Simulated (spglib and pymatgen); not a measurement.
Space group P-62m (No. 189); a = b = 7.1552 Å, c = 4.3732 Å, α = β = 90.00°, γ = 120.00°

| atom | site | symmetry | x | y | z |
|---|---|---|---|---|---|
| Tm | 3f | m2m | 0.0000 | 0.5726 | 0.0000 |
| Mg | 3g | m2m | 0.7563 | 0.7563 | 0.5000 |
| Ga | 2d | -6.. | 0.3333 | 0.6667 | 0.5000 |
| Ga | 1a | -62m | 0.0000 | 0.0000 | 0.0000 |

List all atoms of the conventional cell.

9 atoms, in fractional coordinates:

```tsv
atom	x	y	z
Tm	0.0000	0.5726	0.0000
Tm	0.4274	0.4274	0.0000
Tm	0.5726	0.0000	0.0000
Mg	0.0000	0.2437	0.5000
Mg	0.2437	0.0000	0.5000
Mg	0.7563	0.7563	0.5000
Ga	0.3333	0.6667	0.5000
Ga	0.6667	0.3333	0.5000
Ga	0.0000	0.0000	0.0000
```

The structure is the DFT-relaxed one (GGA, GGA+U or r2SCAN) of Materials Project entry mp-11156. Worked out with spglib and pymatgen to 0.01 Å.
